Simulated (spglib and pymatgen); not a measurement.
**V2Ni(PO5)2 in P2₁/c**

Space group P2₁/c (No. 14); a = 6.4226 Å, b = 7.4176 Å, c = 7.3903 Å, α = 90.00°, β = 90.12°, γ = 90.00°

```csv
atom,site,symmetry,x,y,z
V,4e,1,0.7450,0.2793,0.1658
Ni,2a,-1,0.0000,0.0000,0.0000
P,4e,1,0.2503,0.3780,0.1277
O,4e,1,0.7790,0.0050,0.2054
O,4e,1,0.2272,0.8358,0.1095
O,4e,1,0.0619,0.2458,0.1240
O,4e,1,0.4459,0.2604,0.1462
O,4e,1,0.2545,0.0096,0.4536
```

Q: Generate every atomic position in the conventional cell.

A: 30 atoms, in fractional coordinates:

| atom | x | y | z |
|---|---|---|---|
| V | 0.2550 | 0.7207 | 0.8342 |
| V | 0.2550 | 0.7793 | 0.3342 |
| V | 0.7450 | 0.2207 | 0.6658 |
| V | 0.7450 | 0.2793 | 0.1658 |
| Ni | 0.0000 | 0.0000 | 0.0000 |
| Ni | 0.0000 | 0.5000 | 0.5000 |
| P | 0.2503 | 0.1220 | 0.6277 |
| P | 0.2503 | 0.3780 | 0.1277 |
| P | 0.7497 | 0.6220 | 0.8723 |
| P | 0.7497 | 0.8780 | 0.3723 |
| O | 0.2210 | 0.5050 | 0.2946 |
| O | 0.2210 | 0.9950 | 0.7946 |
| O | 0.7790 | 0.0050 | 0.2054 |
| O | 0.7790 | 0.4950 | 0.7054 |
| O | 0.2272 | 0.6642 | 0.6095 |
| O | 0.2272 | 0.8358 | 0.1095 |
| O | 0.7728 | 0.1642 | 0.8905 |
| O | 0.7728 | 0.3358 | 0.3905 |
| O | 0.0619 | 0.2458 | 0.1240 |
| O | 0.0619 | 0.2542 | 0.6240 |
| O | 0.9381 | 0.7458 | 0.3760 |
| O | 0.9381 | 0.7542 | 0.8760 |
| O | 0.4459 | 0.2396 | 0.6462 |
| O | 0.4459 | 0.2604 | 0.1462 |
| O | 0.5541 | 0.7396 | 0.8538 |
| O | 0.5541 | 0.7604 | 0.3538 |
| O | 0.2545 | 0.0096 | 0.4536 |
| O | 0.2545 | 0.4904 | 0.9536 |
| O | 0.7455 | 0.5096 | 0.0464 |
| O | 0.7455 | 0.9904 | 0.5464 |

The structure is the DFT-relaxed one (GGA, GGA+U or r2SCAN) of Materials Project entry mp-554784. (spglib and pymatgen; tolerance 0.01 Å.)
